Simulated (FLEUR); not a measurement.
**Ce2SeN2: which magnetic order is lowest**

Wanted: the moments of Ce2SeN2 and the energy of each order that was tried.

Method: PBE with U = 6 eV on Ce f; all-electron FLAPW, Dirac cores, scalar-relativistic bands, in FLEUR MaX-R8.1.

**1. The starting structure**

Symmetry: P-3m1, No. 164, trigonal system. The conventional cell has a = 3.929 Å, b = 3.929 Å, c = 6.982 Å, α = 90.00°, β = 90.00°, γ = 120.00°. Nearest to Ce lie 4 N at 2.29 to 2.33 Å and 3 Se at 3.07 Å. Nearest to Se lie 6 Ce at 3.07 Å. Nearest to N lie 4 Ce at 2.29 to 2.33 Å. Farther neighbours and most contacts between anions are not listed.

Coordinates:

```xyz
5
Lattice="3.9286 0.0000 0.0000 -1.9643 3.4023 0.0000 0.0000 0.0000 6.9825" Properties=species:S:1:pos:R:3 pbc="T T T"
Ce    1.9643    1.1341    4.9094
Ce    0.0000    2.2682    2.0731
Se    0.0000    0.0000    0.0000
N     1.9643    1.1341    2.6233
N     0.0000    2.2682    4.3591
```

The cell comes from a database of computed structures and need not be the stable phase.

**2. Start 1: ferro ++**

The parallel start comes first: it shows whether parallel moments hold. A Hubbard U acts on the open shell, since semilocal functionals spread its electrons too much.

The file n_mmp_mat seeds the f occupations with whole cubic orbitals by Hund's first rule, so that the U acts from the first pass. inpgen writes inp.xml from crystal.txt; cutoffs, mixing, functional, smearing and local orbitals are then set in the file. The k list default-1 (kpts.xml, not shown) is a Γ-centred 6×6×6 mesh; where the ranks do not divide the number of points, some are split in two of half the weight.

inp.xml reads:

```
<?xml version="1.0" encoding="UTF-8" standalone="no"?>
<fleurInput fleurInputVersion="0.39">
   <comment>
      Ce2SeN2
   </comment>
   <calculationSetup>
      <cutoffs Kmax="3.95" Gmax="11.9" GmaxXC="11.9" numbands="0"/>
      <scfLoop itmax="130" minDistance="0.0001" maxIterBroyd="15" imix="Anderson" alpha="0.05" precondParam="0.0" spinf="2.0" sdNocoIR="T"/>
      <coreElectrons ctail="T" frcor="F" kcrel="0" coretail_lmax="0"/>
      <xcFunctional name="pbe" relativisticCorrections="F"/>
      <magnetism jspins="2"/>
      <soc l_soc="F" theta="0.0" phi="0.0" spav="F"/>
      <expertModes spex="0" secvar="F"/>
      <geometryOptimization l_f="F" forcealpha="1.0" forcemix="BFGS" epsdisp="0.00001" epsforce="0.00001"/>
      <ldaU l_linMix="F" mixParam="0.05" spinf="1.0"/>
   </calculationSetup>
   <cell>
      <bzIntegration valenceElectrons="50.0" mode="hist" fermiSmearingEnergy="0.00293995">
         <kPointListSelection listName="default-1"/>
         <xi:include xmlns:xi="http://www.w3.org/2001/XInclude" href="kpts.xml"> </xi:include>
      </bzIntegration>
      <xi:include xmlns:xi="http://www.w3.org/2001/XInclude" href="sym.xml"> </xi:include>
      <bulkLattice scale="1.0">
         <bravaisMatrix>
            <row-1>    7.4240544257423782    -0.0000000000377945     0.0000000000000000</row-1>
            <row-2>   -3.7120272128522918     6.4294197317904844     0.0000000000000000</row-2>
            <row-3>    0.0000000000000000     0.0000000000000000    13.1949246226793537</row-3>
         </bravaisMatrix>
      </bulkLattice>
   </cell>
   <atomSpecies>
      <species name="Cerium (Ce1.000" element="Ce" atomicNumber="58">
         <mtSphere radius="2.69" gridPoints="889" logIncrement="0.015"/>
         <atomicCutoffs lmax="10" lnonsphr="8"/>
         <electronConfig flipSpins="F">
            <coreConfig>(1s1/2) (2s1/2) (2p1/2) (2p3/2) (3s1/2) (3p1/2) (3p3/2) (4s1/2) (3d3/2) (3d5/2) (4p1/2) (4p3/2) (4d3/2) (4d5/2)</coreConfig>
            <valenceConfig>(5s1/2) (5p1/2) (5p3/2) (6s1/2) (5d3/2) (5d5/2) (4f5/2) (4f7/2)</valenceConfig>
            <stateOccupation state="(5d3/2)" spinUp="0.2" spinDown="0.2"/>
            <stateOccupation state="(5d5/2)" spinUp="0.3" spinDown="0.3"/>
            <stateOccupation state="(4f5/2)" spinUp="0.4285714285714" spinDown="0.0"/>
            <stateOccupation state="(4f7/2)" spinUp="0.5714285714286" spinDown="0.0"/>
         </electronConfig>
         <energyParameters s="6" p="6" d="5" f="4"/>
         <ldaU l="3" U="6.0" J="0.0" l_amf="F"/>
         <lo type="SCLO" l="0" n="5" eDeriv="0"/>
         <lo type="SCLO" l="1" n="5" eDeriv="0"/>
      </species>
      <species name="Selenium (Se)" element="Se" atomicNumber="34">
         <mtSphere radius="2.8" gridPoints="925" logIncrement="0.014"/>
         <atomicCutoffs lmax="10" lnonsphr="8"/>
         <electronConfig flipSpins="F">
            <coreConfig>(1s1/2) (2s1/2) (2p1/2) (2p3/2) (3s1/2) (3p1/2) (3p3/2)</coreConfig>
            <valenceConfig>(4s1/2) (3d3/2) (3d5/2) (4p1/2) (4p3/2)</valenceConfig>
            <stateOccupation state="(4p1/2)" spinUp="0.666667" spinDown="0.666667"/>
            <stateOccupation state="(4p3/2)" spinUp="1.333333" spinDown="1.333333"/>
         </electronConfig>
         <energyParameters s="4" p="4" d="3" f="4"/>
      </species>
      <species name="Nitrogen (N)" element="N" atomicNumber="7">
         <mtSphere radius="1.52" gridPoints="503" logIncrement="0.021"/>
         <atomicCutoffs lmax="6" lnonsphr="4"/>
         <electronConfig flipSpins="F">
            <coreConfig>(1s1/2)</coreConfig>
            <valenceConfig>(2s1/2) (2p1/2) (2p3/2)</valenceConfig>
            <stateOccupation state="(2p1/2)" spinUp="0.500000" spinDown="0.500000"/>
            <stateOccupation state="(2p3/2)" spinUp="1.000000" spinDown="1.000000"/>
         </electronConfig>
         <energyParameters s="2" p="2" d="3" f="4"/>
      </species>
   </atomSpecies>
   <atomGroups>
      <atomGroup species="Cerium (Ce1.000">
         <relPos label="                   1">-1.000/3.000 1.000/3.000 -.2969017300</relPos>
         <relPos label="                   2">1.000/3.000 -1.000/3.000 .2969017300</relPos>
         <force calculate="T" relaxXYZ="TTT"/>
      </atomGroup>
      <atomGroup species="Selenium (Se)">
         <relPos label="                   3">.0000000000 .0000000000 .0000000000</relPos>
         <force calculate="T" relaxXYZ="TTT"/>
      </atomGroup>
      <atomGroup species="Nitrogen (N)">
         <relPos label="                   4">-1.000/3.000 1.000/3.000 .3757005500</relPos>
         <relPos label="                   5">1.000/3.000 -1.000/3.000 -.3757005500</relPos>
         <force calculate="T" relaxXYZ="TTT"/>
      </atomGroup>
   </atomGroups>
   <output dos="F" band="F" slice="F">
      <bandDOS minEnergy="-.5*Htr" maxEnergy="0.5*Htr" sigma="0.015" storeEVData="T"/>
      <plotting iplot="0" polar="F">
         <plot TwoD="T" vec1="  1.0  0.0  0.0" vec2="  0.0  1.0  0.0" vec3="  0.0  0.0  1.0" zero="  0.0  0.0  0.0" file="plot"/>
      </plotting>
      <moessbauerParams electricFieldGradient="F" isomerShift="F" coreHyperfine="F" valenceHyperfine="F"/>
   </output>
</fleurInput>
```

crystal.txt reads:

```
Ce2SeN2
&input film=F cartesian=F /
3.92864041466  -0.00000000002  0.00000000000
-1.96432020732  3.40230240144  0.00000000000
0.00000000000  0.00000000000  6.98245341000
1.8897261246
1.0 1.0 1.0

5
58 0.66666666667  0.33333333333  0.70309827000 : 1.000
58 0.33333333333  0.66666666667  0.29690173000 : 1.000
34 0.00000000000  0.00000000000  0.00000000000
7 0.66666666667  0.33333333333  0.37570055000
7 0.33333333333  0.66666666667  0.62429945000

&kpt div1=6 div2=6 div3=6 gamma=T /
```

Command:

```bash
OMP_NUM_THREADS=1 inpgen -f crystal.txt > inpgen.log  # inp.xml is then edited as shown
OMP_NUM_THREADS=1 mpirun -n 2 fleur_MPI > fleur.log
```

The program printed:

```text
Welcome to FLEUR        (www.flapw.de)
      MaX-Release 8.1          (www.max-centre.eu)

 ========== k-point set info ==========
 Selected k-point list: default-1
 k-point list type: mesh
 6 x 6 x 6
 Number of k points: 34

 ------------Calculation Setup---------------------------
 Number of MPI-tasks      :            2
 Number of PE/node        :            2
 Number of OMP-threads    :            1
 k-points in parallel     :            2
 pe's per k-point         :            1
 No of k-point loops      :           17
 Eigenvalue solver        :       lapack
 Number of basis functions:          707
 Approximate size of matrices (H+S) per k-point:         0.007 GB
 --------------------------------------------------------
 Iteration:     1   Distance:      26.36475319 me/bohr^3
 Iteration:     2   Distance:      22.02578515 me/bohr^3
 Iteration:     3   Distance:      20.93751605 me/bohr^3
 Iteration:     4   Distance:      27.40272601 me/bohr^3
 Iteration:     5   Distance:      36.00726183 me/bohr^3
 Invalid elements in DFT+U matrix after mixing:
 Reset of history
 Iteration:     6   Distance:      29.97384475 me/bohr^3
 Iteration:     7   Distance:      13.99776301 me/bohr^3
 Iteration:     8   Distance:      12.91674709 me/bohr^3
 Iteration:     9   Distance:      23.88450213 me/bohr^3
 Iteration:    10   Distance:      14.85079555 me/bohr^3
[... 16 iterations left out ...]
 Iteration:    27   Distance:       0.04674153 me/bohr^3
 Iteration:    28   Distance:       0.06636077 me/bohr^3
 Iteration:    29   Distance:       0.03640446 me/bohr^3
 Iteration:    30   Distance:       0.01601682 me/bohr^3
 Iteration:    31   Distance:       0.00706599 me/bohr^3
 Iteration:    32   Distance:       0.00199645 me/bohr^3
 Iteration:    33   Distance:       0.00189401 me/bohr^3
 Iteration:    34   Distance:       0.00029979 me/bohr^3
 Iteration:    35   Distance:       0.00010493 me/bohr^3
 Iteration:    36   Distance:       0.00009521 me/bohr^3

 ********************************************************************
 Run finished successfully
 Stop message:
   all done
 ********************************************************************

--- out.xml (last complete iteration) ---
<iteration numberForCurrentRun="   36" overallNumber="   36">
         [... left out ...]
         <bandgap value="1.2548184833" units="eV"/>
         <sumValenceSingleParticleEnergies value="-15.5280159479" units="Htr"/>
         <FermiEnergy value="0.3867491334" units="Htr"/>
         <valenceDensity>
            <mtCharges spin="1">
               <mtCharge atomType="1" total="4.7622439" s="1.0354161" p="2.8749798" d="0.5202578" f="0.3160215"/>
               <mtCharge atomType="2" total="7.8283633" s="0.8994527" p="1.9071486" d="5.0093085" f="0.0090578"/>
               <mtCharge atomType="3" total="1.8342648" s="0.6333534" p="1.1963902" d="0.0038919" f="0.0005372"/>
            </mtCharges>
            <mtCharges spin="2">
               <mtCharge atomType="1" total="4.7622442" s="1.0354160" p="2.8749798" d="0.5202577" f="0.3160220"/>
               <mtCharge atomType="2" total="7.8283623" s="0.8994526" p="1.9071476" d="5.0093085" f="0.0090579"/>
               <mtCharge atomType="3" total="1.8342651" s="0.6333534" p="1.1963904" d="0.0038919" f="0.0005372"/>
            </mtCharges>
            <spinDependentCharge spin="1" total="25.0000000" interstitial="3.9786193" mtSpheres="21.0213807"/>
            <spinDependentCharge spin="2" total="25.0000000" interstitial="3.9786190" mtSpheres="21.0213810"/>
            <totalCharge value="49.9999999999"/>
         </valenceDensity>
         [... left out ...]
         <allElectronCharges>
            <spinDependentCharge spin="1" total="82.0000000" interstitial="3.9788277" mtSpheres="78.0211723"/>
            <spinDependentCharge spin="2" total="82.0000000" interstitial="3.9788274" mtSpheres="78.0211726"/>
            <totalCharge value="163.9999999647"/>
         </allElectronCharges>
         <magneticMomentsInMTSpheres units="muBohr">
            <globalMagMoment atomType="1" vec="0.00000   0.00000   0.00000"/>
            <localMagMoment atomType="1" vec="0.00000   0.00000   0.00000"/>
            <globalMagMoment atomType="2" vec="0.00000   0.00000   0.00000"/>
            <localMagMoment atomType="2" vec="0.00000   0.00000   0.00000"/>
            <globalMagMoment atomType="3" vec="0.00000   0.00000   0.00000"/>
            <localMagMoment atomType="3" vec="0.00000   0.00000   0.00000"/>
         </magneticMomentsInMTSpheres>
         <moessbauerParams unitsHFF="kG" unitsIS="e/bohr^3" unitsEFG="Htr/bohr^2">
         </moessbauerParams>
         <totalEnergy value="   -20270.6226704376" units="Htr">
            <sumOfEigenvalues value="   -12399.5774925830">
               <coreElectrons value="-12384.0494766352"/>
               <valenceElectrons value="-15.5280159479"/>
            </sumOfEigenvalues>
            <densityCoulombPotentialIntegral value="-33339.5800347934"/>
            <densityEffectivePotentialIntegral value="-34020.9078739656"/>
            <chargeDenXCDenIntegral value="-522.1690253206"/>
            <FockExchangeEnergyValence value="0.0000000000"/>
            <FockExchangeEnergyCore value="0.0000000000"/>
            <atomTypeDependentContributions atomType="1">
               <electronNucleiInteractionDifferentMTs value="21552.6565252676"/>
               <MadelungTerm value="-70.3352917710"/>
            </atomTypeDependentContributions>
            <atomTypeDependentContributions atomType="2">
               <electronNucleiInteractionDifferentMTs value="2934.6209038157"/>
               <MadelungTerm value="-9.4687198203"/>
            </atomTypeDependentContributions>
            <atomTypeDependentContributions atomType="3">
               <electronNucleiInteractionDifferentMTs value="124.7476623810"/>
               <MadelungTerm value="-8.1718768710"/>
            </atomTypeDependentContributions>
            <dftUCorrection value="-0.0069708238"/>
            <tkbTimesEntropy value="0.0000001890"/>
            <freeEnergy value="-20270.6226706265"/>
            <extrapolationTo0K value="-20270.6226705321"/>
         </totalEnergy>
         <ldaUDensityMatrix>
            <densityMatrixFor spin="1" atomType="1" uIndex="1" l="3" U="6.00000000" J="0.00000000">
               (+0.04373,+0.00000) (+0.00000,+0.00000) (+0.00000,+0.00000) (+0.00000,+0.00885) (+0.00000,+0.00000) (+0.00000,+0.00000) (+0.00791,+0.00000)
               (+0.00000,+0.00000) (+0.03086,+0.00000) (+0.00000,+0.00000) (+0.00000,+0.00000) (+0.00000,+0.00565) (+0.00000,+0.00000) (+0.00000,+0.00000)
               (+0.00000,+0.00000) (+0.00000,+0.00000) (+0.04938,+0.00000) (+0.00000,+0.00000) (+0.00000,+0.00000) (+0.00000,-0.00565) (+0.00000,+0.00000)
               (+0.00000,-0.00885) (+0.00000,+0.00000) (+0.00000,+0.00000) (+0.06808,+0.00000) (+0.00000,+0.00000) (+0.00000,+0.00000) (+0.00000,-0.00885)
               (+0.00000,+0.00000) (+0.00000,-0.00565) (+0.00000,+0.00000) (+0.00000,+0.00000) (+0.04938,+0.00000) (+0.00000,+0.00000) (+0.00000,+0.00000)
               (+0.00000,+0.00000) (+0.00000,+0.00000) (+0.00000,+0.00565) (+0.00000,+0.00000) (+0.00000,+0.00000) (+0.03086,+0.00000) (+0.00000,+0.00000)
               (+0.00791,+0.00000) (+0.00000,+0.00000) (+0.00000,+0.00000) (+0.00000,+0.00885) (+0.00000,+0.00000) (+0.00000,+0.00000) (+0.04373,+0.00000)
            </densityMatrixFor>
            <densityMatrixFor spin="2" atomType="1" uIndex="1" l="3" U="6.00000000" J="0.00000000">
               (+0.04373,+0.00000) (+0.00000,+0.00000) (+0.00000,+0.00000) (+0.00000,+0.00885) (+0.00000,+0.00000) (+0.00000,+0.00000) (+0.00791,+0.00000)
               (+0.00000,+0.00000) (+0.03086,+0.00000) (+0.00000,+0.00000) (+0.00000,+0.00000) (+0.00000,+0.00565) (+0.00000,+0.00000) (+0.00000,+0.00000)
               (+0.00000,+0.00000) (+0.00000,+0.00000) (+0.04938,+0.00000) (+0.00000,+0.00000) (+0.00000,+0.00000) (+0.00000,-0.00565) (+0.00000,+0.00000)
               (+0.00000,-0.00885) (+0.00000,+0.00000) (+0.00000,+0.00000) (+0.06808,+0.00000) (+0.00000,+0.00000) (+0.00000,+0.00000) (+0.00000,-0.00885)
               (+0.00000,+0.00000) (+0.00000,-0.00565) (+0.00000,+0.00000) (+0.00000,+0.00000) (+0.04938,+0.00000) (+0.00000,+0.00000) (+0.00000,+0.00000)
               (+0.00000,+0.00000) (+0.00000,+0.00000) (+0.00000,+0.00565) (+0.00000,+0.00000) (+0.00000,+0.00000) (+0.03086,+0.00000) (+0.00000,+0.00000)
               (+0.00791,+0.00000) (+0.00000,+0.00000) (+0.00000,+0.00000) (+0.00000,+0.00885) (+0.00000,+0.00000) (+0.00000,+0.00000) (+0.04373,+0.00000)
            </densityMatrixFor>
         </ldaUDensityMatrix>
         <ldaUDensityMatrixConvergence>
            <distance spin="1" distance="0.000011"/>
            <distance spin="2" distance="0.000002"/>
         </ldaUDensityMatrixConvergence>
         <densityConvergence units="me/bohr^3">
            <chargeDensity spin="1" distance="0.0000768513"/>
            <chargeDensity spin="2" distance="0.0000399783"/>
            <overallChargeDensity distance="0.0000952121"/>
            <spinDensity distance="0.0000770936"/>
         </densityConvergence>
      </iteration>
```

The job ended after 4.6 min (2 MPI ranks of Arm Neoverse V1, shared host; peak memory 0.23 GiB; 9.2 min of CPU time).

The spin moment in the muffin-tin sphere vanishes on all atoms.

Numbers from this step:

- free energy: -551591.7429 eV
- program's band gap on this mesh (in a metal only a level spacing): 1.255 eV
- final state: non-magnetic

The moments were lost under the U: either the shell is closed or low-spin here, or a magnetic state was missed.

After 36 cycles the seed has died away: no moment is left.

(Continued in part 2 of 3.)

[Logs and program files are shortened in this print: banners, set-up blocks, solver, clock and traceback lines can be left out without a mark of their own.]

[Logs are printed without paths, hosts, clocks, repeated set-up lines and the standing remarks that a program may print on its own settings, such as how far it seeks lower states.]

[Hosts, paths, dates, database ids (printed as entryN), source tags and the programs' standing remarks are cut or masked in the printed files.]

[Where a cell is said to come from a database of computed structures, the database is the Materials Project.]
